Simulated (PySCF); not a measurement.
Gas-phase reaction: SbCl3 + 2 Cl = SbCl5

Energies from PySCF, thermal terms from the rigid-rotor harmonic-oscillator model, ideal gas at 1 bar. † marks an energy on the PBE0/def2-TZVP geometry and frequencies; other levels use their own. Open shells (unrestricted): Cl (multiplicity 2); the rest are closed-shell singlets. Spin-orbit splitting is ignored; it lowers the true energy and changes the entropy of Cl. Sb: scalar-relativistic def2 core potential, no spin-orbit coupling.

PBE/def2-SVP gives ΔH°(298 K) = -329 kJ.

**Question.** What do ωB97M-V/def2-TZVP†, r2SCAN/def2-TZVP†, LDA/def2-TZVP† give?

**Answer.** ωB97M-V/def2-TZVP†: -332 kJ; r2SCAN/def2-TZVP†: -334 kJ; LDA/def2-TZVP†: -441 kJ. For scale, ΔH°(298 K) is -329 kJ at this level, -332 kJ at ωB97M-V/def2-TZVP†, and runs from -441 to -125 kJ over the 17 levels computed († marks an energy on the PBE0/def2-TZVP geometry).
